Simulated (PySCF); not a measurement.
F₃Si, charge +1, singlet, at a GFN2-xTB geometry (a state made from the parent by changing its charge). Base run: B3LYP/6-31G (PySCF).

The PySCF input:
```python
from pyscf import gto, scf, dft

mol = gto.Mole()
mol.atom = '''
    F     1.53104541   -0.00016081    0.06326706
    Si   -0.00000000   -0.00000000    0.00000000
    F    -0.76719483    1.32641094    0.01220281
    F    -0.76385058   -1.32625012   -0.07546987
'''
mol.basis = '6-31g'
mol.charge = 1
mol.verbose = 4
mol.build()

mf = dft.RKS(mol)
mf.xc = 'b3lyp'
mf.kernel()
mf.analyze()
```

Each row names what was changed in the base input (with any setting that the change needs).

```
change                                     ΔE vs base (µEh)  grid points  electrons on the grid
-----------------------------------------  ----------------  -----------  ---------------------
base                                                    0.0        61968               40.00000
small_rho_cutoff = 0                                    0.0        61968               40.00000
grids.atom_grid = (150, 974)                            0.8       315000               40.00000
grids.becke_scheme = stratmann                          4.4        61968               39.99999
grids.prune = dft.gen_grid.sg1_prune                  -42.1        25448               40.00013
grids.prune = dft.gen_grid.treutler_prune               1.4        55704               39.99999
grids.level = 5                                         0.8       175192               40.00000
grids.atom_grid = (75, 302)                             4.3        56656               40.00000
grids.level = 2                                         3.0        46744               40.00000
grids.radi_method = mura_knowles                       -0.2        58864               40.00000
grids.atom_grid = (50, 194)                           -42.9        26224               40.00012
```
